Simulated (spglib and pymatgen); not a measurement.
## TbSb₂Pd in P4/nmm

Space group P4/nmm, origin choice 1 (No. 129); a = 4.4949 Å, b = 4.4949 Å, c = 9.4830 Å, α = 90.00°, β = 90.00°, γ = 90.00°

| atom | site | symmetry | x | y | z |
|---|---|---|---|---|---|
| Tb | 2c | 4mm | 0.5000 | 0.0000 | 0.2548 |
| Sb | 2a | -4m2 | 0.0000 | 0.0000 | 0.0000 |
| Sb | 2c | 4mm | 0.0000 | 0.5000 | 0.3386 |
| Pd | 2b | -4m2 | 0.5000 | 0.5000 | 0.5000 |

All Tb atoms are moved by 0.15 Å along [001], the rest is kept.

Question: What space group results, and how do the sites split?

Answer: Tetragonal, point group 4mm (order 8, from 16), Pearson symbol tP8. Geometry alone; nothing is said of energy. Sites in one of the equivalent settings:

Space group P4mm (No. 99); a = b = 4.495 Å, c = 9.483 Å, α = β = γ = 90.00°

```
atom  site  symmetry       x       y       z
----  ----  --------  ------  ------  ------
Tb      1a       4mm  0.0000  0.0000  0.7611
Tb      1b       4mm  0.5000  0.5000  0.2706
Sb      2c      2mm.  0.0000  0.5000  0.0000
Sb      1a       4mm  0.0000  0.0000  0.3386
Sb      1b       4mm  0.5000  0.5000  0.6614
Pd      2c      2mm.  0.0000  0.5000  0.5000
```

Structure: Materials Project mp-1095192, relaxed with DFT. (spglib and pymatgen; tolerance 0.01 Å.)
